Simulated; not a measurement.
# Refining one setting for Rb₃Se₂O₈H (P1, 28 atoms in the cell)

```
CELL_PARAMETERS angstrom
      7.71030    -3.04280     0.00000
      7.71030     3.04280     0.00000
     -2.34249     0.00000    10.21228
ATOMIC_POSITIONS crystal
  Rb 0.75189 0.24782 0.25018
  Rb 0.25121 0.75110 0.74964
  Rb 0.92424 0.46503 0.65205
  Rb 0.54181 0.07019 0.84880
  Rb 0.06906 0.54419 0.34985
  Rb 0.44943 0.93714 0.14880
  Se 0.33689 0.89343 0.45998
  Se 0.11443 0.65380 0.04342
  Se 0.65416 0.11194 0.53857
  Se 0.89268 0.34569 0.96314
  O  0.17443 0.14095 0.40012
  O  0.86472 0.82183 0.10648
  O  0.82424 0.86146 0.59954
  O  0.13923 0.17831 0.89781
  O  0.18716 0.82646 0.43989
  O  0.17748 0.81346 0.06069
  O  0.81383 0.17170 0.56031
  O  0.82990 0.18475 0.94066
  O  0.39453 0.91072 0.61556
  O  0.09506 0.59634 0.88264
  O  0.60558 0.08220 0.38172
  O  0.90863 0.40125 0.11894
  O  0.57905 0.67392 0.38492
  O  0.32863 0.41383 0.10768
  O  0.42272 0.31969 0.61344
  O  0.67120 0.58180 0.88645
  H  0.99981 0.99994 0.99794
  H  0.99798 0.00107 0.50080
```

Computed with LDA (PW92), default PAW files made with PBE (plane waves).

The starting cell comes from a database of published, mostly measured structures (it also holds non-ambient and calculated ones), without a prior relaxation at this level. Its atoms were displaced at random from the sites of space group no. 15. In the base run, forces exceed 1 eV/Å. The program's pressure includes its estimate of the finite-basis (Pulay) stress.

Held fixed: kpoints.mp_grid.grid = 3 3 2; hamiltonian.xc = lda; hamiltonian.pseudopotentials = {kind: paw} (the program's default PAW files); scf.occupations.method = fermi_dirac; scf.occupations.width = 0.136 eV.

ΔF is the free energy per atom less that of the last row (16).

The series runs over basis.ecutrho_ratio = 2; 3; 4; 5; 6; 8; 10; 12; 16.

### Question
From which setting on does the energy stay within 0.5 meV/atom of the last one?

### Answer
From basis.ecutrho_ratio = 3 on; the one before it is off by 3.3 meV/atom.

### Question
From which setting on does the pressure stay within 0.1 GPa of the last one?

### Answer
From basis.ecutrho_ratio = 3 on; the one before it is off by 0.39 GPa. The value it settles on is 0.00 GPa at this level of theory and with the other settings as held.

```json
[
 {"basis.ecutrho_ratio": "2", "ΔF (meV/atom)": "-3.3", "pressure (GPa)": "0.39", "largest force (eV/Å)": "3.352", "gap on the mesh (eV)": "3.958"},
 {"basis.ecutrho_ratio": "3", "ΔF (meV/atom)": "0.09", "pressure (GPa)": "-0.01", "largest force (eV/Å)": "3.350", "gap on the mesh (eV)": "3.957"},
 {"basis.ecutrho_ratio": "4", "ΔF (meV/atom)": "0.00", "pressure (GPa)": "0.00", "largest force (eV/Å)": "3.350", "gap on the mesh (eV)": "3.957"},
 {"basis.ecutrho_ratio": "5", "ΔF (meV/atom)": "0.00", "pressure (GPa)": "0.00", "largest force (eV/Å)": "3.350", "gap on the mesh (eV)": "3.957"},
 {"basis.ecutrho_ratio": "6", "ΔF (meV/atom)": "0.00", "pressure (GPa)": "0.00", "largest force (eV/Å)": "3.350", "gap on the mesh (eV)": "3.957"},
 {"basis.ecutrho_ratio": "8", "ΔF (meV/atom)": "0.00", "pressure (GPa)": "0.00", "largest force (eV/Å)": "3.350", "gap on the mesh (eV)": "3.957"},
 {"basis.ecutrho_ratio": "10", "ΔF (meV/atom)": "0.00", "pressure (GPa)": "0.00", "largest force (eV/Å)": "3.350", "gap on the mesh (eV)": "3.957"},
 {"basis.ecutrho_ratio": "12", "ΔF (meV/atom)": "0.00", "pressure (GPa)": "0.00", "largest force (eV/Å)": "3.350", "gap on the mesh (eV)": "3.957"},
 {"basis.ecutrho_ratio": "16", "ΔF (meV/atom)": "0.00", "pressure (GPa)": "0.00", "largest force (eV/Å)": "3.350", "gap on the mesh (eV)": "3.957"}
]
```

Gaps are taken between levels on the mesh.

Keys are those of the program.
